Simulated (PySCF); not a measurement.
Gas-phase reaction: SiF3OH + 4 H = SiH2F2 + HF + H2O

Computed with PySCF (xtb for GFN2) and rigid-rotor harmonic-oscillator thermochemistry at 1 bar. † marks an energy on the PBE0/def2-TZVP geometry and frequencies; other levels use their own. CCSD(T) freezes the core. 6-31G* has spherical d functions here. Open shells (unrestricted): H (multiplicity 2); the rest are closed-shell singlets. GFN2 has no spin-polarisation term. B3LYP is the form with VWN-RPA correlation. SiF3OH: computed as isolated molecules; such fragments, hydroxides, amides, oligomers or adducts are transient or little studied in the gas. CCSD(T) isn't extrapolated to the basis-set limit; its ΔH°(298 K) is -592.5 kJ in def2-SVP and -608.2 kJ in def2-TZVPP. The harmonic model lacks anharmonicity and excited electronic states, which grow with temperature; levels with a mode under 35 cm⁻¹ are left out. Internal rotation in SiF3OH is treated as a harmonic vibration of one conformer, which makes the entropy rough.

| level | ΔE electronic, kJ | ΔH°(298 K), kJ | ΔS°(298 K), J/K | ΔG°(600 K), kJ |
|---|---|---|---|---|
| B3LYP/def2-TZVP† | -685 | -618 | -150 | -521 |
| CCSD(T)/def2-SVP† | -660 | -592 | -150 | -496 |
| CCSD(T)/def2-TZVPP† | -676 | -608 | -150 | -512 |
| GFN2-xTB | -875 | -813 | -155 | -714 |
| HF/6-31G* | -435 | -361 | -153 | -263 |
| HF/def2-TZVP† | -459 | -391 | -150 | -295 |
| M06-2X/def2-TZVP† | -640 | -572 | -150 | -476 |
| PBE/def2-SVP | -635 | -570 | -153 | -472 |
| PBE0/def2-SVP† | -647 | -579 | -150 | -483 |
| r2SCAN/def2-TZVP† | -641 | -574 | -150 | -477 |
ΔH° is lowest at GFN2-xTB and highest at HF/6-31G*. No reference value is set beside these.
